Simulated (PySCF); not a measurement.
Gas-phase reaction: ZnCl2 + 2 HOCl → ZnH2 + 2 O + 2 Cl2

Computed with PySCF and rigid-rotor harmonic-oscillator thermochemistry at 1 bar. † marks an energy on the PBE0/def2-TZVP geometry and frequencies. MP2 freezes the core. Open shells (unrestricted): O (multiplicity 3, electronic degeneracy 9); the rest are closed-shell singlets. Spin-orbit splitting is ignored; it lowers the true energy and changes the entropy of O. B3LYP is the form with VWN-RPA correlation. Zn: all electrons, no relativistic terms. ZnH2: computed as isolated molecules; such fragments, hydroxides, amides, oligomers or adducts are transient or little studied in the gas. MP2 isn't extrapolated to the basis-set limit; its ΔH°(298 K) is 1046.7 kJ in def2-SVP and 1099.6 kJ in def2-TZVPP. The harmonic model lacks anharmonicity and excited electronic states, which grow with temperature; levels with a mode under 35 cm⁻¹ are left out. Soft modes under 120 cm⁻¹ make the harmonic entropy rough for ZnCl2.

ΔH° and ΔS° at 298 K: B3LYP/def2-TZVP† 1024 kJ, 221 J/K; BLYP/def2-TZVP† 1042 kJ, 221 J/K; HF/def2-TZVP† 642 kJ, 221 J/K; MP2/def2-SVP† 1047 kJ, 221 J/K; MP2/def2-TZVPP† 1100 kJ, 221 J/K.

### Question
With the heat capacities included, give log10 K (1 bar) at 500, 600, 1000, 1600, 2000 K from B3LYP/def2-TZVP†, BLYP/def2-TZVP†, HF/def2-TZVP†, MP2/def2-SVP†, MP2/def2-TZVPP†.

### Answer
```
T (K)  B3LYP/def2-TZVP†  BLYP/def2-TZVP†  HF/def2-TZVP†  MP2/def2-SVP†  MP2/def2-TZVPP†
-----  ----------------  ---------------  -------------  -------------  ---------------
500               -95.3            -97.3          -55.4          -97.7           -103.3
600               -77.4            -79.1          -44.2          -79.4            -84.0
1000              -41.6            -42.6          -21.6          -42.8            -45.5
1600              -21.3            -21.9           -8.8          -22.1            -23.8
2000              -14.5            -15.0           -4.5          -15.1            -16.5
```
